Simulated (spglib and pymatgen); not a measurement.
# Mg3Cd: one structure

An unreduced description of a crystal follows.

```xyz
8
Lattice="0.0000 4.4061 4.4061 4.4061 0.0000 0.0000 4.4061 4.4061 -4.4061" Properties=species:S:1:pos:R:3 pbc="T T T"
Cd     4.3016     4.2307     3.8773
Cd     4.3016     4.2307    -0.5288
Mg     6.5047     4.2307    -2.7318
Mg     4.3016     6.4337     1.6743
Mg     2.0986     2.0276    -0.5288
Mg     6.5047     6.4337    -0.5288
Mg     4.3016     2.0276     1.6743
Mg     2.0986     4.2307     1.6743
```

**Question.** Find the space group, the conventional cell and the occupied Wyckoff positions.

**Answer.** Cubic, point group m-3m, Pearson symbol cP4, Cu3Au type structure; the primitive cell holds 4 atoms. Sites, in one of the equivalent choices of origin:

Space group Pm-3m (No. 221); a = 4.4061 Å, b = 4.4061 Å, c = 4.4061 Å, α = 90.00°, β = 90.00°, γ = 90.00°

```tsv
atom	site	symmetry	x	y	z
Mg	3c	4/mm.m	0.0000	0.5000	0.5000
Cd	1a	m-3m	0.0000	0.0000	0.0000
```

Structure: Materials Project mp-978273, relaxed with DFT. Analysis: spglib and pymatgen, 0.01 Å.
